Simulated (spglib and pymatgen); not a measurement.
```
LiAgF4
1.0
    3.32847    -3.16038     0.00000
    3.32847     3.16038     0.00000
   -0.48744     0.00000     3.43838
Li Ag F
1 1 4
Direct
  0.00000   0.00000   0.00000
  0.50000   0.50000   0.50000
  0.71009   0.71009   0.94434
  0.28991   0.28991   0.05566
  0.80544   0.19456   0.50000
  0.19456   0.80544   0.50000
```

### Question
Give the reciprocal lattice vectors (with 2π) and the volume of the Brillouin zone.

### Answer
rows in 1/Å:
```
 0.9439  -0.9941   0.1338
 0.9439   0.9941   0.1338
 0.0000   0.0000   1.8274
```

Zone volume 3.429 Å⁻³.

### Question
Reduce the Γ-centred 10×10×13 Monkhorst–Pack mesh by symmetry and time reversal: how many points are left?

### Answer
361 of 1300.

Coordinates from mp-861245 of the Materials Project (computed, not measured). Analysis: spglib and pymatgen, 0.01 Å.
